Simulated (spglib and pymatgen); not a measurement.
## HoGa6: a form to analyse

```cif
data_Ga12Ho2
_chemical_formula_sum 'Ho2 Ga12'
_space_group_name_H-M_alt 'P4/nbm :1'
_space_group_IT_number 125
_space_group_name_Hall 'P 4 2 -1ab'
_cell_length_a 5.90347
_cell_length_b 5.90347
_cell_length_c 7.49568
_cell_angle_alpha 90.000
_cell_angle_beta 90.000
_cell_angle_gamma 90.000
loop_
_space_group_symop_operation_xyz
  'x, y, z'
  '-y, x, z'
  '-x, -y, z'
  'y, -x, z'
  'x, -y, -z'
  '-y, -x, -z'
  '-x, y, -z'
  'y, x, -z'
  '-x+1/2, -y+1/2, -z'
  'y+1/2, -x+1/2, -z'
  'x+1/2, y+1/2, -z'
  '-y+1/2, x+1/2, -z'
  '-x+1/2, y+1/2, z'
  'y+1/2, x+1/2, z'
  'x+1/2, -y+1/2, z'
  '-y+1/2, -x+1/2, z'
loop_
_atom_site_label
_atom_site_type_symbol
_atom_site_symmetry_multiplicity
_atom_site_Wyckoff_symbol
_atom_site_fract_x
_atom_site_fract_y
_atom_site_fract_z
_atom_site_occupancy
Ho1 Ho 2 c 0.00000 0.50000 0.00000 1
Ga1 Ga 4 g 0.00000 0.00000 0.16076 1
Ga2 Ga 8 m 0.18435 0.31565 0.34962 1
```

Task: Which lines does a powder of this crystal give with neutron radiation (λ = 1.5401 Å)?

Result: Simulated powder pattern, neutron, λ = 1.5401 Å (kinematic, ideal powder, no thermal factors, coherent scattering alone; the 30 strongest lines at most, above 1 %, up to 2θ = 90°):

| 2θ (°) | I/Imax (%) | hkl |
|---|---|---|
| 32.06 | 23 | (112) |
| 32.57 | 100 | (201) |
| 35.90 | 13 | (003) |
| 36.03 | 56 | (211) |
| 41.80 | 59 | (212) |
| 42.10 | 61 | (113) |
| 43.30 | 52 | (220) |
| 47.63 | 43 | (203) |
| 48.53 | 9.8 | (004) |
| 48.72 | 20 | (310) |
| 53.54 | 9.9 | (114) |
| 54.88 | 34 | (312) |
| 58.25 | 11 | (204) |
| 60.52 | 13 | (214) |
| 61.98 | 13 | (313) |
| 62.90 | 8.9 | (400) |
| 64.25 | 12 | (401) |
| 66.40 | 37 | (411) |
| 67.20 | 7.5 | (330) |
| 68.51 | 8.7 | (331) |
| 70.30 | 48 | (412) |
| 71.22 | 49 | (314) |
| 71.37 | 21 | (420) |
| 72.41 | 28 | (215) |
| 72.64 | 16 | (421) |
| 76.11 | 18 | (006) |
| 78.61 | 73 | (333) |
| 85.19 | 15 | (414) |
| 85.99 | 7.6 | (216) |
| 88.23 | 7.2 | (512) |

The structure is the DFT-relaxed one (GGA, GGA+U or r2SCAN) of Materials Project entry mp-1103872. Worked out with spglib and pymatgen to 0.01 Å.
